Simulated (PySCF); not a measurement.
Gas-phase reaction: 4 HBNH → 4 B + N2H2 + 2 NH3

Method: PySCF energies plus ideal-gas RRHO corrections (1 bar). † marks an energy on the PBE0/def2-TZVP geometry and frequencies; other levels use their own. Open shells (unrestricted): B (multiplicity 2); the rest are closed-shell singlets. Spin-orbit splitting is ignored; it lowers the true energy and changes the entropy of B. HBNH: computed as isolated molecules; such fragments, hydroxides, amides, oligomers or adducts are transient or little studied in the gas.

PBE/def2-SVP gives ΔH°(298 K) = 2355 kJ.

**Question.** What do r2SCAN/def2-TZVP†, PBE0/def2-SVP†, ωB97X-V/def2-TZVP† give?

**Answer.** r2SCAN/def2-TZVP†: 2270 kJ; PBE0/def2-SVP†: 2313 kJ; ωB97X-V/def2-TZVP†: 2202 kJ. For scale, ΔH°(298 K) is 2355 kJ at this level, 2250 kJ at ωB97M-V/def2-TZVP†, and runs from 1854 to 3332 kJ over the 20 levels computed († marks an energy on the PBE0/def2-TZVP geometry).
